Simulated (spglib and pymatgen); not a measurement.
Film: TmTl3, Pm-3m (No. 221), a = b = c = 4.6952 Å, α = β = γ = 90.00°.

Substrate: InP, F-43m (No. 216), a = b = c = 5.9039 Å, α = β = γ = 90.00°; face (110).

Question: How well do low-index faces of TmTl3 match InP (110)? Give a small common cell within about 3 % in length and 1 % in angle.

Answer: One answer among several that fit: lattice matching after Zur and McGill, cells up to 250 Å², about 3 % in length and 1 % in angle, strain as put on the film; geometry alone, chemistry at the interface ignored.

```tsv
film face	film meshes	substrate meshes	area (Å²)	side 1 (Å)	side 2 (Å)	angle (°)	strain 1 (%)	strain 2 (%)
(001)	none	–	–	–	–	–	–	–
(110)	3	4	98.6	8.35	11.81	90.0	+2.7	+2.7
(111)	5	8	197.2	11.81	17.71	70.5	+2.7	+0.8
(211)	none	–	–	–	–	–	–	–
```

InP: The structure is the DFT-relaxed one (GGA, GGA+U or r2SCAN) of Materials Project entry mp-20351.

Coordinates from mp-817 of the Materials Project (computed, not measured). Analysis: spglib and pymatgen, 0.01 Å.
